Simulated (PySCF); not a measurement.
Gas-phase reaction: GeH3 + 2 C3H4 (allene) → GeH2 + 3 C2H3 (vinyl)

Computed with PySCF and rigid-rotor harmonic-oscillator thermochemistry at 1 bar. † marks an energy on the PBE0/def2-TZVP geometry and frequencies. Open shells (unrestricted): GeH3 (multiplicity 2), C2H3 (vinyl) (multiplicity 2); the rest are closed-shell singlets. Ge: all electrons, no relativistic terms. GeH3, GeH2: computed as isolated molecules; such fragments, hydroxides, amides, oligomers or adducts are transient or little studied in the gas.

PBE0/def2-QZVP† gives ΔH°(298 K) = 544 kJ.

Q: What do LDA/def2-TZVP†, r2SCAN/def2-TZVP†, PBE/def2-TZVP† give?

A: LDA/def2-TZVP†: 649 kJ; r2SCAN/def2-TZVP†: 533 kJ; PBE/def2-TZVP†: 554 kJ. For scale, ΔH°(298 K) is 544 kJ at this level, 554 kJ at ωB97M-V/def2-TZVP†, and runs from 518 to 649 kJ over the 14 levels computed.
